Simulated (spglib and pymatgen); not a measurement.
# Li2FeSiO4 structure problem

Data:

```
Li2FeSiO4
1.0
   10.77139     0.00000     0.00000
    0.00000     6.36158     0.00000
    0.00000     0.00000     5.11966
Li Fe Si O
8 4 4 16
Direct
  0.66880   0.49430   0.20750
  0.83120   0.50570   0.70750
  0.66880   0.00570   0.20750
  0.83120   0.99430   0.70750
  0.16880   0.49430   0.29250
  0.33120   0.50570   0.79250
  0.16880   0.00570   0.29250
  0.33120   0.99430   0.79250
  0.08060   0.75000   0.70060
  0.41940   0.25000   0.20060
  0.58060   0.75000   0.79940
  0.91940   0.25000   0.29940
  0.91550   0.75000   0.19560
  0.58450   0.25000   0.69560
  0.41550   0.75000   0.30440
  0.08450   0.25000   0.80440
  0.90910   0.75000   0.87240
  0.59090   0.25000   0.37240
  0.40910   0.75000   0.62760
  0.09090   0.25000   0.12760
  0.56260   0.75000   0.21430
  0.93740   0.25000   0.71430
  0.06260   0.75000   0.28570
  0.43740   0.25000   0.78570
  0.84300   0.53880   0.30730
  0.65700   0.46120   0.80730
  0.84300   0.96120   0.30730
  0.65700   0.03880   0.80730
  0.34300   0.53880   0.19270
  0.15700   0.46120   0.69270
  0.34300   0.96120   0.19270
  0.15700   0.03880   0.69270
```

**Question.** Find the space group, the conventional cell and the occupied Wyckoff positions.

**Answer.** Orthorhombic, point group mmm, Pearson symbol oP32; the primitive cell holds 32 atoms. Sites, in one of the equivalent choices of origin:

Space group Pnma (No. 62); a = 10.7714 Å, b = 6.3616 Å, c = 5.1197 Å, α = 90.00°, β = 90.00°, γ = 90.00°

| atom | site | symmetry | x | y | z |
|---|---|---|---|---|---|
| Li | 8d | 1 | 0.1688 | 0.0057 | 0.2925 |
| Fe | 4c | .m. | 0.4194 | 0.2500 | 0.2006 |
| Si | 4c | .m. | 0.0845 | 0.2500 | 0.8044 |
| O | 4c | .m. | 0.0909 | 0.2500 | 0.1276 |
| O | 4c | .m. | 0.0626 | 0.7500 | 0.2857 |
| O | 8d | 1 | 0.1570 | 0.0388 | 0.6927 |

Coordinates from mp-758209 of the Materials Project (computed, not measured). (spglib and pymatgen; tolerance 0.01 Å.)
